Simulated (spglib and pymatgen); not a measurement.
# TbScSb: a form to analyse

```yaml
crystal:
  lattice:
    - [4.34915, 0.00000, 0.00000]
    - [0.00000, 4.34915, 0.00000]
    - [0.00000, 0.00000, 8.20801]
  atoms:
    - { symbol: Tb, position: [0.00000, 0.50000, 0.34938] }
    - { symbol: Tb, position: [0.50000, 0.00000, 0.65062] }
    - { symbol: Sc, position: [0.00000, 0.00000, 0.00000] }
    - { symbol: Sc, position: [0.50000, 0.50000, 0.00000] }
    - { symbol: Sb, position: [0.00000, 0.50000, 0.73528] }
    - { symbol: Sb, position: [0.50000, 0.00000, 0.26472] }
```

Problem. Compute the reciprocal basis b1, b2, b3 (a_i·b_j = 2π δ_ij).

Solution. rows in 1/Å:
```
1.4447  0.0000  0.0000
0.0000  1.4447  0.0000
0.0000  0.0000  0.7655
```

Zone volume 1.598 Å⁻³.

Problem. Reduce the Γ-centred 8×8×4 Monkhorst–Pack mesh by symmetry and time reversal: how many points are left?

Solution. 45 of 256.

Coordinates from mp-1071036 of the Materials Project (computed, not measured). Analysis: spglib and pymatgen, 0.01 Å.
